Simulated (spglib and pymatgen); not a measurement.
BaPrCuTe3 structure problem

Data:

```yaml
crystal:
  lattice:
    - [2.26344, -7.56100, 0.00000]
    - [2.26344, 7.56100, 0.00000]
    - [0.00000, 0.00000, 11.81532]
  atoms:
    - { symbol: Ba, position: [0.25262, 0.74738, 0.25000] }
    - { symbol: Ba, position: [0.74738, 0.25262, 0.75000] }
    - { symbol: Pr, position: [0.00000, 0.00000, 0.00000] }
    - { symbol: Pr, position: [0.00000, 0.00000, 0.50000] }
    - { symbol: Cu, position: [0.53524, 0.46476, 0.25000] }
    - { symbol: Cu, position: [0.46476, 0.53524, 0.75000] }
    - { symbol: Te, position: [0.64010, 0.35990, 0.06795] }
    - { symbol: Te, position: [0.35990, 0.64010, 0.93205] }
    - { symbol: Te, position: [0.35990, 0.64010, 0.56795] }
    - { symbol: Te, position: [0.64010, 0.35990, 0.43205] }
    - { symbol: Te, position: [0.92958, 0.07042, 0.25000] }
    - { symbol: Te, position: [0.07042, 0.92958, 0.75000] }
```

Task: What is the symmetry of this crystal? Give space group, standard cell and sites.

Result: Orthorhombic, point group mmm, Pearson symbol oS24; the primitive cell holds 12 atoms. Sites, in one of the equivalent choices of origin:

Space group Cmcm (No. 63); a = 4.5269 Å, b = 15.1220 Å, c = 11.8153 Å, α = 90.00°, β = 90.00°, γ = 90.00°

```
atom  site  symmetry       x       y       z
----  ----  --------  ------  ------  ------
Ba      4c       m2m  0.0000  0.2526  0.2500
Pr      4a     2/m..  0.0000  0.0000  0.0000
Cu      4c       m2m  0.0000  0.5352  0.2500
Te      8f       m..  0.0000  0.6401  0.0679
Te      4c       m2m  0.0000  0.0704  0.7500
```

Coordinates from mp-1214381 of the Materials Project (computed, not measured). Worked out with spglib and pymatgen to 0.01 Å.
